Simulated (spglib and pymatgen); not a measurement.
Simulated powder pattern, Fe Kα, λ = 1.93735 Å (kinematic, ideal powder, no thermal factors, no anomalous dispersion; the 14 strongest lines at most, above 1 %, up to 2θ = 90°):

```tsv
2θ (°)	I/Imax (%)
18.63	64
31.85	88
37.78	21
41.87	100
43.52	71
47.73	35
57.66	25
58.11	16
58.97	49
63.24	39
72.57	20
75.33	19
77.27	14
78.77	36
```

Problem. Which structure gives this pattern?
(A) CaGdAlO4, I4mm (No. 107), a = b = 3.6950 Å, c = 11.9670 Å, α = β = γ = 90.00°
(B) CaAl2Si3O10, Cc (No. 9), a = 6.5859 Å, b = 16.5688 Å, c = 9.1785 Å, α = γ = 90.00°, β = 106.54°
(C) CaAl2SiO6, P1 (No. 1), a = 5.3305 Å, b = 8.7388 Å, c = 9.7146 Å, α = 90.10°, β = 105.49°, γ = 90.24°
(D) CaSmAlO4, I4mm (No. 107), a = b = 3.6993 Å, c = 12.0847 Å, α = β = γ = 90.00°

Solution. A, CaGdAlO4, I4mm (No. 107), a = b = 3.6950 Å, c = 11.9670 Å, α = β = γ = 90.00°

Other candidates: CaSmAlO4, DFT-relaxed, Materials Project mp-1227060; CaAl2Si3O10, DFT-relaxed, Materials Project mp-1195158; CaAl2SiO6, DFT-relaxed, Materials Project mp-1019568.

Structure: Materials Project mp-1227092, relaxed with DFT. (spglib and pymatgen; tolerance 0.01 Å.)
